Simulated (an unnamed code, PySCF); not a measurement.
Gas-phase reaction in SMILES: CC#CC → C1[C@H]2C[C@@H]12
Each molecule is optimised on its own at B3LYP-D3(BJ)/def2-TZVP (unnamed code).

Property: isomerisation energy (enthalpy at 298 K, with B3LYP-D3(BJ) rigid-rotor harmonic-oscillator terms from PySCF), in kcal/mol. Correlated levels leave the core frozen unless marked. Spin-orbit coupling is left out. No relativistic terms. CBS(X,Y): correlation extrapolated as X^-3; Hartree-Fock from the larger set. [CCSD(T)-MP2]/basis is that difference in the basis named.

From measured enthalpies of formation at 298 K: 17.1 kcal/mol (CC#CC 34.8, ATcT 1.112; C1[C@H]2C[C@@H]12 51.9, G2/97 table). It holds spin-orbit effects, which the calculations lack, and core correlation, which the frozen-core levels lack. This is an older compilation, not checked against later work.

| level | program | isomerisation energy (kcal/mol) | error against measurement |
|---|---|---|---|
| HF/aug-cc-pVDZ | unnamed code | 23.5 | 6.4 |
| HSE06/def2-TZVPD | unnamed code | 12.3 | -4.8 |
| B2PLYP/def2-TZVPD | unnamed code | 21.3 | 4.2 |
| MP2/6-31G* | unnamed code | 15.9 | -1.2 |
| SCS-MP2/cc-pVDZ | unnamed code | 18.1 | 1.0 |
| SCS-MP2/cc-pwCVTZ | unnamed code | 19.4 | 2.3 |
| CCSD/STO-3G | unnamed code | 37.4 | 20.3 |
| CCSD(T)/STO-3G | unnamed code | 36.8 | 19.7 |
| RI-MP2/CBS(aug-cc-pVTZ,aug-cc-pVQZ)+[CCSD(T)-MP2]/aug-cc-pVDZ | unnamed code | 17.6 | 0.5 |
| RI-MP2/CBS(cc-pVTZ,cc-pVQZ)+[CCSD(T)-MP2]/cc-pVTZ | unnamed code | 18.2 | 1.1 |
